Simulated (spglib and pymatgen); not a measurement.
A powder of NaFeO₂ is trigonal.

Simulated powder pattern, Co Kα, λ = 1.79026 Å (kinematic, ideal powder, no thermal factors, no anomalous dispersion; the 18 strongest lines at most, above 1 %, up to 2θ = 90°):

```tsv
2θ (°)	I/Imax (%)
19.31	59
39.20	15
40.61	13
42.23	30
48.29	100
52.47	2.5
62.67	9.6
68.57	28
72.77	27
76.11	7.0
81.93	7.0
84.27	4.2
85.92	10
86.82	1.5
87.90	4.3
89.48	4.3
```

Question: What lattice and cell parameters give these lines?

Answer: Centring R, a = b = 3.018 Å, c = 16.011 Å, α = β = 90.00°, γ = 120.00°. Lines: 19.31° (0003), 39.20° (0006), 40.61° (1 0 -1 1), 42.23° (0 1 -1 2), 48.29° (1 0 -1 4), 52.47° (0 1 -1 5), 62.67° (1 0 -1 7), 68.57° (0 1 -1 8), 72.77° (1 1 -2 0), 76.11° (1 1 -2 3), 81.93° (1 0 -1 10), 84.27° (0 0 0 12), 85.92° (1 1 -2 6), 86.82° (0 2 -2 1), 87.90° (2 0 -2 2), 89.48° (0 1 -1 11). The structure behind the pattern has space group R-3m, hexagonal axes (No. 166); the lines alone need not fix it.

Coordinates from mp-19359 of the Materials Project (computed, not measured). Worked out with spglib and pymatgen to 0.01 Å.
